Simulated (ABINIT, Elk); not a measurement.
An Elk input for a self-consistent single point of BaCuTeF (P1, 8 atoms in the cell) (DFT, PBEsol, all-electron FP-LAPW, Elk's shipped species files, APW+lo basis with extra local orbitals):

```
tasks
  0

xctype
  22

rgkmax
  7.5

gmaxvr
  14.0

nxlo
  2

lorbcnd
  .true.

rmtscf
  0.91

lmaxi
  3

stype
  0

swidth
  0.0001

maxscl
  100

avec
    8.4070324805    0.0000000000    0.0000000000
    0.0000000000    8.4070324805    0.0000000000
    0.0000000000    0.0000000000   18.0027593852

atoms
  4
  'Ba.in'
  2
  -0.0015120000  0.4904630000  0.6570990000    0.0 0.0 0.0
  0.4973770000  -0.0009520000  0.3505940000    0.0 0.0 0.0
  'Cu.in'
  2
  -0.0076440000  0.0002200000  -0.0018550000    0.0 0.0 0.0
  0.4889280000  0.5045800000  -0.0005670000    0.0 0.0 0.0
  'Te.in'
  2
  0.5004670000  0.0087980000  0.8338560000    0.0 0.0 0.0
  0.0238000000  0.5141180000  0.1587770000    0.0 0.0 0.0
  'F.in'
  2
  0.4909350000  0.4922090000  0.5006220000    0.0 0.0 0.0
  0.0076490000  -0.0094350000  0.5014740000    0.0 0.0 0.0

ngridk
  3 3 2
```

Q: Give the ABINIT input for the same structure, mesh, smearing and functional.

A: One input that does it (others would too):

```
# BaCuTeF, JTH v2.0 PBE PAW
pp_dirpath "./"
pseudos "Ba.GGA_PBE-JTH.xml, Cu.GGA_PBE-JTH.xml, Te.GGA_PBE-JTH.xml, F.GGA_PBE-JTH.xml"
acell 3*1.0 Angstrom
rprim
         4.4488100000    0.0000000000    0.0000000000
         0.0000000000    4.4488100000    0.0000000000
         0.0000000000    0.0000000000    9.5266500000
natom 8
ntypat 4
znucl 56 29 52 9
typat 1 1 2 2 3 3 4 4
xcart
         4.4420833993    2.1819766990    6.2599521883
         2.2127357714    4.4445747329    3.3399863301
         4.4148032964    0.0009787382    9.5089780642
         2.1751477757    2.2447805498    9.5212483895
         2.2264825943    0.0391406304    7.9438542624
         0.1058816780    2.2872132996    1.5126129071
         2.1840765374    2.1897443213    4.7692505763
         0.0340289477    4.4068354777    4.7773672821
      Angstrom
ecut 60 Ry
pawecutdg 120 Ry
pawxcdev 0
ixc -116133
occopt 1
nband 45
kptopt 1
ngkpt 3 3 2
nshiftk 1
shiftk 0 0 0
nstep 80
tolvrs 1.0e-11
prtwf 0
prtden 0
prtvol 1
enunit 2
```

Basis settings and potentials, where a program has them, do not carry over. This input uses DFT, PBEsol, plane waves, PAW (JTH v2.0 PBE PAW, files made for PBE).

The starting cell comes from a database of computed structures (which also holds hypothetical and non-ambient phases and stackings), without a prior relaxation at this level. Its atoms were displaced at random from the sites of space group no. 129.
